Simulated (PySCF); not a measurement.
Gas-phase reaction: 2 CH3CHO (ethanal) + 2 CH4 ⇌ 3 C2H4 + 2 H2O

Method: PySCF energies plus ideal-gas RRHO corrections (1 bar). Table values come from the NASA 1993 polynomials. † marks an energy on the PBE0/def2-TZVP geometry and frequencies. CCSD(T) freezes the core. All species are closed-shell singlets. B3LYP is the form with VWN-RPA correlation. For this reaction the table lies outside the span of B3LYP, CCSD(T), M06-2X, MP2, PBE0, r2SCAN, ωB97M-V, ωB97X-V in their largest bases here; which side is off was not settled. CCSD(T) isn't extrapolated to the basis-set limit.

B3LYP/def2-TZVP† gives ΔH°(298 K) = 191.0 kJ.

Problem. What does CCSD(T)/def2-TZVPP† give, and where does the table lie?

Solution. CCSD(T)/def2-TZVPP†: 163.3 kJ. Table: 155.4 kJ.
